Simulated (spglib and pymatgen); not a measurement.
**Rb₂P₃ structure problem**

```
CELL_PARAMETERS angstrom
      0.00000     4.85416     7.34893
      4.49986     0.00000     7.34893
      4.49986     4.85416     0.00000
ATOMIC_POSITIONS crystal
  Rb 0.25000 0.25000 0.25000
  Rb 0.75000 0.75000 0.75000
  Rb 0.72039 0.27961 0.72039
  Rb 0.27961 0.72039 0.27961
  P  0.85288 0.85288 0.14712
  P  0.14712 0.14712 0.85288
  P  0.72044 0.13328 0.27956
  P  0.27956 0.86672 0.72044
  P  0.13328 0.72044 0.86672
  P  0.86672 0.27956 0.13328
```

Q: Convert this structure to an XYZ file.

A: 
```xyz
10
Lattice="0.0000 4.8542 7.3489 4.4999 0.0000 7.3489 4.4999 4.8542 0.0000" Properties=species:S:1:pos:R:3 pbc="T T T"
Rb     2.2499     2.4271     3.6745
Rb     6.7498     7.2812    11.0234
Rb     4.4999     6.9938     7.3489
Rb     4.4999     2.7145     7.3489
P      4.4999     4.8542    12.5355
P      4.4999     4.8542     2.1624
P      1.8577     4.8542     6.2739
P      7.1420     4.8542     8.4239
P      7.1420     4.8542     6.2739
P      1.8577     4.8542     8.4239
```

The structure is the DFT-relaxed one (GGA, GGA+U or r2SCAN) of Materials Project entry mp-2079. Worked out with spglib and pymatgen to 0.01 Å.
